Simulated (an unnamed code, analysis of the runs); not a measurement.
# para-terphenylene with amine ends, between Au (111) faces with adatoms

Aim: how well does this molecule conduct, and through which levels?

Method: DFT PBE, plane waves, PAW; relaxation of a junction, electrodes held but for their tips, in the first sound run; inputs show where later runs differ, in the unnamed code.

Report form: the programs' logs are mostly left out.

### Step 1. Starting point

The cell holds 110 atoms: 74 Au, 2 N, 18 C and 16 H. Its edges and angles: a = 8.825 Å, b = 8.825 Å, c = 36.918 Å, α = 90.0°, β = 90.0°, γ = 60.0°. Electrodes: Au (111) 3x3 face with an adatom; the apex atoms were set 15.638 Å apart; the free molecule is Nc1ccc(-c2ccc(-c3ccc(N)cc3)cc2)cc1. Regions: lower lead, 37 atoms (37 Au); bridge, 36 atoms (2 N, 18 C and 16 H); upper lead, 37 atoms (37 Au). The structure is stacked along c, and the current runs across the ab planes.

### Step 2. Relaxing the junction

The bridge and the electrodes' tips relax, while 72 atoms stay at the lead's spacing, so that the ends still repeat as a lead.

Input file input.yaml:

```yaml
crystal:
  lattice:
    - [8.8246926292, 0.0, 0.0]
    - [4.4123463146, 7.6424079975, 0.0]
    - [0.0, 0.0, 36.917704253]
  atoms:
    - { symbol: Au, position: [0.722222222, 0.722222222, 0.0] }
    - { symbol: Au, position: [0.722222222, 0.055555556, 0.0] }
    - { symbol: Au, position: [0.722222222, 0.388888889, 0.0] }
    - { symbol: Au, position: [0.055555556, 0.722222222, 0.0] }
    - { symbol: Au, position: [0.055555556, 0.055555556, 0.0] }
    - { symbol: Au, position: [0.055555556, 0.388888889, 0.0] }
    - { symbol: Au, position: [0.388888889, 0.722222222, 0.0] }
    - { symbol: Au, position: [0.388888889, 0.055555556, 0.0] }
    - { symbol: Au, position: [0.388888889, 0.388888889, 0.0] }
    - { symbol: Au, position: [0.833333333, 0.833333333, 0.065057597] }
    - { symbol: Au, position: [0.833333333, 0.166666667, 0.065057597] }
    - { symbol: Au, position: [0.833333333, 0.5, 0.065057597] }
    - { symbol: Au, position: [0.166666667, 0.833333333, 0.065057597] }
    - { symbol: Au, position: [0.166666667, 0.166666667, 0.065057597] }
    - { symbol: Au, position: [0.166666667, 0.5, 0.065057597] }
    - { symbol: Au, position: [0.5, 0.833333333, 0.065057597] }
    - { symbol: Au, position: [0.5, 0.166666667, 0.065057597] }
    - { symbol: Au, position: [0.5, 0.5, 0.065057597] }
    - { symbol: Au, position: [0.944444444, 0.944444444, 0.130115194] }
    - { symbol: Au, position: [0.944444444, 0.277777778, 0.130115194] }
    - { symbol: Au, position: [0.944444444, 0.611111111, 0.130115194] }
    - { symbol: Au, position: [0.277777778, 0.944444444, 0.130115194] }
    - { symbol: Au, position: [0.277777778, 0.277777778, 0.130115194] }
    - { symbol: Au, position: [0.277777778, 0.611111111, 0.130115194] }
    - { symbol: Au, position: [0.611111111, 0.944444444, 0.130115194] }
    - { symbol: Au, position: [0.611111111, 0.277777778, 0.130115194] }
    - { symbol: Au, position: [0.611111111, 0.611111111, 0.130115194] }
    - { symbol: Au, position: [0.055555556, 0.055555556, 0.195172791] }
    - { symbol: Au, position: [0.055555556, 0.388888889, 0.195172791] }
    - { symbol: Au, position: [0.055555556, 0.722222222, 0.195172791] }
[... 7 lines left out ...]
    - { symbol: "N", position: [0.241306421, 0.60414008, 0.282044496] }
    - { symbol: C, position: [0.278859322, 0.589084329, 0.319127967] }
    - { symbol: C, position: [0.294633848, 0.719428658, 0.337158962] }
    - { symbol: C, position: [0.347306961, 0.698542219, 0.373460512] }
    - { symbol: C, position: [0.390871128, 0.54414516, 0.39236984] }
    - { symbol: C, position: [0.382149045, 0.410715833, 0.373508012] }
    - { symbol: C, position: [0.329599524, 0.432035252, 0.337195204] }
    - { symbol: C, position: [0.446354294, 0.521743011, 0.430523976] }
    - { symbol: C, position: [0.363900102, 0.473441457, 0.456865596] }
    - { symbol: C, position: [0.416599818, 0.45209653, 0.493179405] }
    - { symbol: C, position: [0.553635484, 0.478250314, 0.504418378] }
    - { symbol: C, position: [0.636089286, 0.526552317, 0.478076734] }
    - { symbol: C, position: [0.583389416, 0.547897528, 0.441762941] }
    - { symbol: C, position: [0.609120425, 0.455845919, 0.542572467] }
    - { symbol: C, position: [0.652675781, 0.301451842, 0.561482071] }
    - { symbol: C, position: [0.705351742, 0.280562538, 0.597783457] }
    - { symbol: C, position: [0.721138469, 0.410900601, 0.615814019] }
    - { symbol: C, position: [0.670407025, 0.567947258, 0.597746583] }
    - { symbol: C, position: [0.617854259, 0.589269503, 0.56143396] }
    - { symbol: "N", position: [0.758694369, 0.395842945, 0.652897335] }
    - { symbol: H, position: [0.19304747, 0.527410346, 0.273390286] }
    - { symbol: H, position: [0.168331849, 0.729630453, 0.273376636] }
    - { symbol: H, position: [0.265566592, 0.839339209, 0.323174007] }
    - { symbol: H, position: [0.354107882, 0.804685818, 0.386908493] }
    - { symbol: H, position: [0.419701003, 0.286848331, 0.386816784] }
    - { symbol: H, position: [0.329035989, 0.324021237, 0.323190334] }
    - { symbol: H, position: [0.255713694, 0.453749391, 0.449362633] }
    - { symbol: H, position: [0.347743628, 0.416544697, 0.512827314] }
    - { symbol: H, position: [0.744276141, 0.546243801, 0.485579615] }
    - { symbol: H, position: [0.652245448, 0.583449352, 0.422115] }
    - { symbol: H, position: [0.645865993, 0.195312425, 0.548034442] }
    - { symbol: H, position: [0.734411741, 0.160654591, 0.611768617] }
    - { symbol: H, position: [0.670980154, 0.675957164, 0.611751132] }
    - { symbol: H, position: [0.580309515, 0.713134948, 0.54812507] }
    - { symbol: H, position: [0.8316616, 0.270352097, 0.661565378] }
    - { symbol: H, position: [0.806961015, 0.472566553, 0.661551279] }
[... 29 lines left out ...]
    - { symbol: Au, position: [0.611111111, 0.944444444, 0.934942403] }
    - { symbol: Au, position: [0.611111111, 0.277777778, 0.934942403] }
    - { symbol: Au, position: [0.944444444, 0.611111111, 0.934942403] }
    - { symbol: Au, position: [0.944444444, 0.944444444, 0.934942403] }
    - { symbol: Au, position: [0.944444444, 0.277777778, 0.934942403] }
    - { symbol: Au, position: [0.277777778, 0.611111111, 0.934942403] }
    - { symbol: Au, position: [0.277777778, 0.944444444, 0.934942403] }
    - { symbol: Au, position: [0.277777778, 0.277777778, 0.934942403] }
kpoints:
  mp_grid: { grid: [2, 2, 1] }
scf:
  occupations: { method: fermi_dirac, width: 0.1 }
hamiltonian:
  xc: pbe
relax:
  constraints:
    - { sites: [0, 1, 2, 3, 4, 5, 6, 7, 8, 9, 10, 11, 12, 13, 14, 15, 16, 17, 18, 19, 20, 21, 22, 23, 24, 25, 26, 27, 28, 29, 30, 31, 32, 33, 34, 35, 74, 75, 76, 77, 78, 79, 80, 81, 82, 83, 84, 85, 86, 87, 88, 89, 90, 91, 92, 93, 94, 95, 96, 97, 98, 99, 100, 101, 102, 103, 104, 105, 106, 107, 108, 109] }
  f_tol: 0.05
  max_steps: 35
```

The run is started by

```bash
$ dft run input.yaml --threads 16 --pin off --max-ram 61440MiB --backend cuda --events-out ev --progress --plain --runs-dir out --max-vram 78GiB
```

It took 23 s on 1 × NVIDIA GB200 with 16 threads of Arm Neoverse V2, shared host; peak memory 1.9 GiB; 66 s of CPU time.

Relaxation path:

| step | energy less that of the first step (eV) | largest force component (eV/Å) |
| --- | --- | --- |
| 1 | 0.0000 | 1.3235 |
| 2 | -0.2856 | 0.5906 |
| 3 | -0.3946 | 0.1367 |
| 4 | -0.4379 | 0.1326 |
| 5 | -0.4591 | 0.1045 |
| 6 | -0.4695 | 0.0831 |
| 7 | -0.4745 | 0.0306 |
| 8 | -0.4745 | 0.0307 |

The atoms that moved most (Å):

| atom | dx | dy | dz | length |
| --- | --- | --- | --- | --- |
| H65 | 0.272 | -0.525 | -0.022 | 0.592 |
| H67 | -0.272 | 0.525 | 0.022 | 0.592 |
| H62 | -0.365 | 0.235 | 0.167 | 0.465 |
| H71 | 0.365 | -0.235 | -0.167 | 0.465 |
| H63 | -0.319 | 0.222 | 0.124 | 0.408 |
| H70 | 0.319 | -0.222 | -0.124 | 0.408 |
| C43 | -0.297 | 0.201 | 0.132 | 0.382 |
| C56 | 0.297 | -0.201 | -0.132 | 0.382 |

This step gave:

| Item | Value |
| --- | --- |
| energy at zero smearing | -978580.7807 eV |

The largest force component on a free atom ends at 0.031 eV/Å, under the limit of 0.05. The apex atoms end 15.87 Å apart, and their nearest bridge atoms lie at 2.33 Å (Au–N) and 2.33 Å (Au–N).

### Step 3. Transmission between the leads

This step: DFT PBE, plane waves, PAW; transmission of a junction between electrodes (unnamed code).

The cell is now read as a scatterer between two semi-infinite leads, named by two sites one period apart. The scattering states in its self-consistent potential are matched to the leads' states at each energy. A mesh across the current samples the surface zone of the faces.

Input file input.yaml:

```yaml
crystal:
  lattice:
    - [8.8246926292, 0.0, 0.0]
    - [4.4123463146, 7.6424079975, 0.0]
    - [0.0, 0.0, 36.917704253]
  atoms:
    - { symbol: Au, position: [0.722222222, 0.722222222, 0.0] }
    - { symbol: Au, position: [0.722222222, 0.055555556, 0.0] }
    - { symbol: Au, position: [0.722222222, 0.388888889, 0.0] }
    - { symbol: Au, position: [0.055555556, 0.722222222, 0.0] }
    - { symbol: Au, position: [0.055555556, 0.055555556, 0.0] }
    - { symbol: Au, position: [0.055555556, 0.388888889, 0.0] }
    - { symbol: Au, position: [0.388888889, 0.722222222, 0.0] }
    - { symbol: Au, position: [0.388888889, 0.055555556, 0.0] }
    - { symbol: Au, position: [0.388888889, 0.388888889, 0.0] }
    - { symbol: Au, position: [0.833333333, 0.833333333, 0.065057597] }
    - { symbol: Au, position: [0.833333333, 0.166666667, 0.065057597] }
    - { symbol: Au, position: [0.833333333, 0.5, 0.065057597] }
    - { symbol: Au, position: [0.166666667, 0.833333333, 0.065057597] }
    - { symbol: Au, position: [0.166666667, 0.166666667, 0.065057597] }
    - { symbol: Au, position: [0.166666667, 0.5, 0.065057597] }
    - { symbol: Au, position: [0.5, 0.833333333, 0.065057597] }
    - { symbol: Au, position: [0.5, 0.166666667, 0.065057597] }
    - { symbol: Au, position: [0.5, 0.5, 0.065057597] }
    - { symbol: Au, position: [0.944444444, 0.944444444, 0.130115194] }
    - { symbol: Au, position: [0.944444444, 0.277777778, 0.130115194] }
    - { symbol: Au, position: [0.944444444, 0.611111111, 0.130115194] }
    - { symbol: Au, position: [0.277777778, 0.944444444, 0.130115194] }
    - { symbol: Au, position: [0.277777778, 0.277777778, 0.130115194] }
    - { symbol: Au, position: [0.277777778, 0.611111111, 0.130115194] }
    - { symbol: Au, position: [0.611111111, 0.944444444, 0.130115194] }
    - { symbol: Au, position: [0.611111111, 0.277777778, 0.130115194] }
    - { symbol: Au, position: [0.611111111, 0.611111111, 0.130115194] }
    - { symbol: Au, position: [0.055555556, 0.055555556, 0.195172791] }
    - { symbol: Au, position: [0.055555556, 0.388888889, 0.195172791] }
    - { symbol: Au, position: [0.055555556, 0.722222222, 0.195172791] }
[... 7 lines left out ...]
    - { symbol: "N", position: [0.2434578137, 0.6116143423, 0.2837978724] }
    - { symbol: C, position: [0.2628116584, 0.6044286411, 0.3219153314] }
    - { symbol: C, position: [0.2744557182, 0.7376097034, 0.3399763487] }
    - { symbol: C, position: [0.3217552227, 0.716954588, 0.3762292058] }
    - { symbol: C, position: [0.3579531069, 0.5643762599, 0.3951691242] }
    - { symbol: C, position: [0.3353779434, 0.4370083584, 0.3770942659] }
    - { symbol: C, position: [0.2884752772, 0.456043613, 0.3408037069] }
    - { symbol: C, position: [0.4272138434, 0.534073953, 0.4322658426] }
    - { symbol: C, position: [0.3825907551, 0.4449962105, 0.457818978] }
    - { symbol: C, position: [0.4540727279, 0.4115525173, 0.492369784] }
    - { symbol: C, position: [0.5727785951, 0.4659170612, 0.502676487] }
    - { symbol: C, position: [0.6174015857, 0.5549947973, 0.4771233112] }
    - { symbol: C, position: [0.5459193263, 0.5884388045, 0.4425725496] }
    - { symbol: C, position: [0.6420405166, 0.4356140808, 0.5397731323] }
    - { symbol: C, position: [0.6782345342, 0.2830376864, 0.5587133875] }
    - { symbol: C, position: [0.7255358218, 0.2623821566, 0.5949661307] }
    - { symbol: C, position: [0.7371858067, 0.3955608695, 0.613026741] }
    - { symbol: C, position: [0.711526172, 0.5439436704, 0.5941380231] }
    - { symbol: C, position: [0.6646215325, 0.5629792875, 0.5578475851] }
    - { symbol: "N", position: [0.7565415389, 0.3883756282, 0.6511441682] }
    - { symbol: H, position: [0.1905140184, 0.5404128251, 0.2736868995] }
    - { symbol: H, position: [0.1757792727, 0.7352345111, 0.2732510825] }
    - { symbol: H, position: [0.2502997857, 0.8547657911, 0.3252220001] }
    - { symbol: H, position: [0.3314468692, 0.8205061156, 0.390260027] }
    - { symbol: H, position: [0.3629134528, 0.317641497, 0.391328142] }
    - { symbol: H, position: [0.2783881195, 0.3530663444, 0.3265575917] }
    - { symbol: H, position: [0.2868069187, 0.4061985948, 0.4507214167] }
    - { symbol: H, position: [0.4129415279, 0.3478947074, 0.5122388821] }
    - { symbol: H, position: [0.7131857249, 0.5937921135, 0.4842207623] }
    - { symbol: H, position: [0.5870502393, 0.6520967075, 0.4227034325] }
    - { symbol: H, position: [0.6685384187, 0.1794878582, 0.5446829324] }
    - { symbol: H, position: [0.7496885409, 0.1452277157, 0.6097207165] }
    - { symbol: H, position: [0.7216179961, 0.6469190683, 0.6083837967] }
    - { symbol: H, position: [0.6370892503, 0.6823446353, 0.5436135065] }
    - { symbol: H, position: [0.8242167054, 0.264755538, 0.6616910946] }
    - { symbol: H, position: [0.8094898121, 0.4595737667, 0.6612547647] }
[... 29 lines left out ...]
    - { symbol: Au, position: [0.611111111, 0.944444444, 0.934942403] }
    - { symbol: Au, position: [0.611111111, 0.277777778, 0.934942403] }
    - { symbol: Au, position: [0.944444444, 0.611111111, 0.934942403] }
    - { symbol: Au, position: [0.944444444, 0.944444444, 0.934942403] }
    - { symbol: Au, position: [0.944444444, 0.277777778, 0.934942403] }
    - { symbol: Au, position: [0.277777778, 0.611111111, 0.934942403] }
    - { symbol: Au, position: [0.277777778, 0.944444444, 0.934942403] }
    - { symbol: Au, position: [0.277777778, 0.277777778, 0.934942403] }
kpoints:
  mp_grid: { grid: [4, 4, 1] }
scf:
  occupations: { method: fermi_dirac, width: 0.1 }
hamiltonian:
  xc: pbe
output:
  transmission:
    leads: [[101, 0]]
    e_range: [-1.54, 1.54]
    de: 0.035
    kmesh: [6, 6]
  dos: { projected: true, e_range: [-5, 4] }
  write_potential: true
  write_density: true
  volumetric_format: npy
  elf: true
```

It took 18 min on 1 × NVIDIA GB200 with 16 threads; peak memory 34 GiB; 3.2 h of CPU time.

Numbers from this step:

| Property | Result |
| --- | --- |
| energy at zero smearing | -978583.0520 eV |
| transmission at the energy nearest the Fermi level, one spin | 0.001471 |
| step of the lead's Hamiltonian | 31.5 meV |
| conductance of the junction | 0.001495 G₀ |
| conductance of the bulk lead, a 3×3 cell, mean over the mesh | 7.239 G₀ |
| channels of the bulk lead, one spin, mean over the mesh | 7.25 |

Table of transmission, one spin by energy, zero at the Fermi level:

| energy (eV) | transmission, one spin |
| --- | --- |
| -1.54 | 0.527 |
| -1.44 | 0.798 |
| -1.33 | 0.985 |
| -1.23 | 0.931 |
| -1.12 | 0.962 |
| -1.01 | 0.47 |
| -0.91 | 0.157 |
| -0.81 | 0.0606 |
| -0.70 | 0.0271 |
| -0.59 | 0.0147 |
| -0.49 | 0.00816 |
| -0.39 | 0.00511 |
| -0.28 | 0.00372 |
| -0.17 | 0.00315 |
| -0.07 | 0.00176 |
| 0.00 | 0.00147 |
| 0.07 | 0.00128 |
| 0.17 | 0.00107 |
| 0.28 | 9.4e-4 |
| 0.39 | 8.5e-4 |
| 0.49 | 6.7e-4 |
| 0.59 | 6.4e-4 |
| 0.70 | 5.6e-4 |
| 0.81 | 6.1e-4 |
| 0.91 | 7.1e-4 |
| 1.01 | 8.7e-4 |
| 1.12 | 0.00116 |
| 1.23 | 0.00156 |
| 1.33 | 0.00232 |
| 1.44 | 0.00392 |
| 1.54 | 0.00856 |

The open channels of the lead, one spin by energy, zero at the Fermi level:

| energy (eV) | open channels of the lead, one spin |
| --- | --- |
| -1.505 | 4.69 |
| -1.400 | 5.14 |
| -1.295 | 5.19 |
| -1.190 | 5.53 |
| -1.085 | 5.86 |
| -1.015 | 6.03 |
| -0.910 | 6.03 |
| -0.805 | 6.03 |
| -0.700 | 6.03 |
| -0.595 | 6.08 |
| -0.490 | 6.42 |
| -0.385 | 6.42 |
| -0.315 | 7.08 |
| -0.210 | 7.25 |
| -0.105 | 7.25 |
| 0.000 | 7.25 |
| 0.105 | 7.25 |
| 0.210 | 7.25 |
| 0.315 | 7.25 |
| 0.385 | 7.25 |
| 0.490 | 7.25 |
| 0.595 | 7.75 |
| 0.700 | 7.92 |
| 0.805 | 7.92 |
| 0.910 | 7.92 |
| 1.015 | 7.92 |
| 1.085 | 7.92 |
| 1.190 | 7.83 |
| 1.295 | 7.83 |
| 1.400 | 7.5 |
| 1.505 | 7.83 |

Transmission over wavevector across the current, first component and second component. At 0.0000 eV from the Fermi level, one spin.

Values in units of 1e-3, 6 rows by 6 columns:
```
1.6 1.5 1.6 1.6 1.7 1.7
1.5 1.5 1.6 0.4 0.4 1.6
1.6 1.5 0.4 0.4 0.4 1.5
1.5 1.6 0.4 0.4 1.6 1.5
1.6 1.7 1.7 1.6 1.6 1.5
2.2 2.4 2.4 2.2 2.4 2.4
```
Columns: wavevector across the current, first component (fraction of b1) from -0.5 to 0.333; rows upwards: second component (fraction of b2) from -0.5 to 0.333.

The planar mean of the electrostatic potential energy, less the Fermi level oscillates, so the rows of the table below give means over windows of 1 Å about each position, cut where the curve ends. Its first 14 maxima inside the range that stand out by 2 % of the span (Å: eV): 1.2: 0.917, 3.7: 0.78, 6.1: 0.936, 8.6: 2.75, 11.1: 3.35, 13.1: 2.96, 15.4: 3.05, 17.1: 2.15, 19.3: 3.14, 21.4: 2.87, 23.3: 3.39, 26.0: 2.71, 28.5: 0.971, 31.0: 0.746. Its first 14 minima: 2.5: -15.9, 4.9: -16.1, 7.1: -15.8, 10.0: 1.74, 12.3: 0.995, 14.3: 1.01, 16.5: 1.41, 18.0: 1.40, 20.2: 0.976, 22.3: 1.00, 24.5: 1.74, 27.3: -16.0, 29.7: -16.2, 32.2: -16.1.

The planar mean of the electrostatic potential energy, less the Fermi level by z; means over each step:

| z (Å) | planar mean of the electrostatic potential energy, less the Fermi level (eV) |
| --- | --- |
| 0 | -13.7 |
| 1 | -2.68 |
| 2 | -10.9 |
| 3 | -7.86 |
| 4 | -4.90 |
| 5 | -13.0 |
| 6 | -1.56 |
| 7 | -12.8 |
| 8 | -4.25 |
| 9 | 2.34 |
| 10 | 1.94 |
| 11 | 2.95 |
| 12 | 1.60 |
| 13 | 2.19 |
| 14 | 1.37 |
| 15 | 2.50 |
| 16 | 1.85 |
| 17 | 1.87 |
| 18 | 1.60 |
| 19 | 2.52 |
| 20 | 1.64 |
| 21 | 2.12 |
| 22 | 1.46 |
| 23 | 2.55 |
| 24 | 2.42 |
| 25 | 2.03 |
| 26 | 1.47 |
| 27 | -11.6 |
| 28 | -6.38 |
| 29 | -6.19 |
| 30 | -12.1 |
| 31 | -2.04 |
| 32 | -13.5 |
| 33 | -3.78 |
| 34 | -9.13 |
| 35 | -9.61 |
| 36 | -3.45 |

By hand: the program gives 1.7174 × 10^11 S/m² over the cell's cross-section of 67.44 Å² = 6.744 × 10^-19 m², so one cell conducts 1.158 × 10^-7 S. Divided by G0 = 2e²/h = 7.748 × 10^-5 S this is 0.00149 G0, a resistance of 8634 kΩ.

The conductance is 0.00149 G₀. The value hangs on where a semilocal functional puts the molecule's levels, which is known only roughly. The lead's Hamiltonian steps by 31.5 meV, which the program calls too much for a lead. The largest term of the program's error estimate is 151 %, from band edges of the leads and from resonances.

### Step 4. Conductance and thermopower from T(E)

This step: Landauer integrals over the computed T(E), interpolated linearly between its energies (analysis of the runs above).

Conductance and thermopower are moments of T(E) over the thermal window; sliding the window along E stands for a gate that leaves T(E) rigid.

This step gave:

| Property | Result |
| --- | --- |
| conductance at 300 K, interpolated from T(E) | 0.001497 G₀ |
| thermopower at 300 K | 18.48 μV/K |
| Lorenz number over L0 | 1.055 |

T(E) held rigid; rough near sharp steps of T(E). Table of conductance at 300 K by shift of the leads' level:

| shift of the leads' level (eV) | conductance at 300 K (G₀) |
| --- | --- |
| -1.200 | 0.945 |
| -1.150 | 0.934 |
| -1.100 | 0.847 |
| -1.050 | 0.657 |
| -1.000 | 0.436 |
| -0.950 | 0.268 |
| -0.900 | 0.162 |
| -0.850 | 0.101 |
| -0.800 | 0.0645 |
| -0.750 | 0.0429 |
| -0.700 | 0.0295 |
| -0.650 | 0.0212 |
| -0.600 | 0.0158 |
| -0.550 | 0.0119 |
| -0.500 | 0.00905 |
| -0.450 | 0.00700 |
| -0.400 | 0.00561 |
| -0.350 | 0.00468 |
| -0.300 | 0.00404 |
| -0.250 | 0.00364 |
| -0.200 | 0.00329 |

T(E) held rigid; rough near sharp steps of T(E). The thermopower at 300 K by shift of the leads' level:

| shift of the leads' level (eV) | thermopower at 300 K (μV/K) |
| --- | --- |
| -1.200 | 0.694 |
| -1.150 | 7.27 |
| -1.100 | 24.0 |
| -1.050 | 46.5 |
| -1.000 | 65.3 |
| -0.950 | 74.3 |
| -0.900 | 75.0 |
| -0.850 | 71.4 |
| -0.800 | 65.6 |
| -0.750 | 60.0 |
| -0.700 | 54.2 |
| -0.650 | 47.6 |
| -0.600 | 43.0 |
| -0.550 | 41.5 |
| -0.500 | 40.1 |
| -0.450 | 35.9 |
| -0.400 | 30.2 |
| -0.350 | 24.6 |
| -0.300 | 19.1 |
| -0.250 | 14.6 |
| -0.200 | 21.5 |

The two levels move by half the bias each and T(E) is held rigid. Current from the zero-bias T(E) against bias:

| bias (V) | current from the zero-bias T(E) (μA) |
| --- | --- |
| 0.000 | 0 |
| 0.100 | 0.0117 |
| 0.200 | 0.0239 |
| 0.300 | 0.0376 |
| 0.400 | 0.0534 |
| 0.500 | 0.0708 |
| 0.600 | 0.0893 |
| 0.700 | 0.110 |
| 0.800 | 0.133 |
| 0.900 | 0.160 |
| 1.000 | 0.194 |
| 1.100 | 0.236 |
| 1.200 | 0.292 |
| 1.300 | 0.366 |
| 1.400 | 0.465 |
| 1.500 | 0.606 |
| 1.600 | 0.813 |
| 1.700 | 1.13 |
| 1.800 | 1.63 |
| 1.900 | 2.45 |
| 2.000 | 3.79 |

By hand, Mott's formula: S = −(π²k²T/3e) d ln T/dE, and π²k²T/3e = 7.33 μV/K × eV at 300 K. The computed T is 0.00176 at -0.070 eV and 0.00128 at +0.070 eV, so d ln T/dE ≈ -2.27 per eV and S ≈ 16.6 μV/K, against 18.5 from the integrals.

The thermopower is 18.5 μV/K. The Lorenz ratio is 1.05, where the Wiedemann-Franz law gives 1. These values rest on a semilocal level alignment and on the mesh across the current.

(Part 1 of 2 ends here.)

[Logs are printed without paths, hosts, clocks, repeated set-up lines and the standing remarks that a program may print on its own settings, such as how far it seeks lower states.]

[Hosts, paths, dates, database ids (printed as entryN), source tags and the programs' standing remarks are cut or masked in the printed files.]
